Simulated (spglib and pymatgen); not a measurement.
Space group Ibam (No. 72); a = 9.9595 Å, b = 11.6499 Å, c = 5.8607 Å, α = β = γ = 90.00°

| atom | site | symmetry | x | y | z |
|---|---|---|---|---|---|
| Ce | 8j | ..m | 0.2683 | 0.1322 | 0.0000 |
| Si | 4b | 222 | 0.0000 | 0.5000 | 0.2500 |
| Si | 8g | .2. | 0.0000 | 0.2250 | 0.2500 |
| Si | 8j | ..m | 0.3474 | 0.3928 | 0.0000 |
| Rh | 4a | 222 | 0.0000 | 0.0000 | 0.2500 |
| Rh | 8j | ..m | 0.1118 | 0.3617 | 0.0000 |

Q: List the strongest reflections for Cu Kα radiation (λ = 1.54184 Å).

A: Simulated powder pattern, Cu Kα, λ = 1.54184 Å (kinematic, ideal powder, no thermal factors, no anomalous dispersion; the 30 strongest lines at most, above 1 %, up to 2θ = 90°):

```json
[
 {"2θ (°)": "23.31", "I/Imax (%)": "9.7", "hkl": "(121)"},
 {"2θ (°)": "23.50", "I/Imax (%)": "5.9", "hkl": "(220)"},
 {"2θ (°)": "24.61", "I/Imax (%)": "24", "hkl": "(130)"},
 {"2θ (°)": "24.67", "I/Imax (%)": "7.7", "hkl": "(211)"},
 {"2θ (°)": "27.95", "I/Imax (%)": "13", "hkl": "(310)"},
 {"2θ (°)": "30.51", "I/Imax (%)": "21", "hkl": "(002)"},
 {"2θ (°)": "30.70", "I/Imax (%)": "20", "hkl": "(040)"},
 {"2θ (°)": "32.77", "I/Imax (%)": "20", "hkl": "(112)"},
 {"2θ (°)": "34.66", "I/Imax (%)": "100", "hkl": "(321)"},
 {"2θ (°)": "35.55", "I/Imax (%)": "45", "hkl": "(202)"},
 {"2θ (°)": "35.71", "I/Imax (%)": "41", "hkl": "(240)"},
 {"2θ (°)": "39.73", "I/Imax (%)": "4.4", "hkl": "(150)"},
 {"2θ (°)": "40.10", "I/Imax (%)": "8.9", "hkl": "(411)"},
 {"2θ (°)": "43.83", "I/Imax (%)": "62", "hkl": "(042)"},
 {"2θ (°)": "45.99", "I/Imax (%)": "4.4", "hkl": "(431)"},
 {"2θ (°)": "47.55", "I/Imax (%)": "7.5", "hkl": "(332)"},
 {"2θ (°)": "50.89", "I/Imax (%)": "21", "hkl": "(521)"},
 {"2θ (°)": "56.93", "I/Imax (%)": "23", "hkl": "(323)"},
 {"2θ (°)": "57.16", "I/Imax (%)": "20", "hkl": "(361)"},
 {"2θ (°)": "58.32", "I/Imax (%)": "6.7", "hkl": "(611)"},
 {"2θ (°)": "63.49", "I/Imax (%)": "11", "hkl": "(004)"},
 {"2θ (°)": "63.93", "I/Imax (%)": "7.4", "hkl": "(080)"},
 {"2θ (°)": "64.52", "I/Imax (%)": "8.0", "hkl": "(602)"},
 {"2θ (°)": "64.63", "I/Imax (%)": "7.4", "hkl": "(640)"},
 {"2θ (°)": "69.27", "I/Imax (%)": "8.2", "hkl": "(523)"},
 {"2θ (°)": "69.48", "I/Imax (%)": "6.9", "hkl": "(561)"},
 {"2θ (°)": "71.64", "I/Imax (%)": "5.6", "hkl": "(651)"},
 {"2θ (°)": "74.61", "I/Imax (%)": "9.0", "hkl": "(363)"},
 {"2θ (°)": "75.03", "I/Imax (%)": "9.2", "hkl": "(244)"},
 {"2θ (°)": "75.34", "I/Imax (%)": "7.4", "hkl": "(282)"}
]
```

Coordinates from mp-1188214 of the Materials Project (computed, not measured). Worked out with spglib and pymatgen to 0.01 Å.
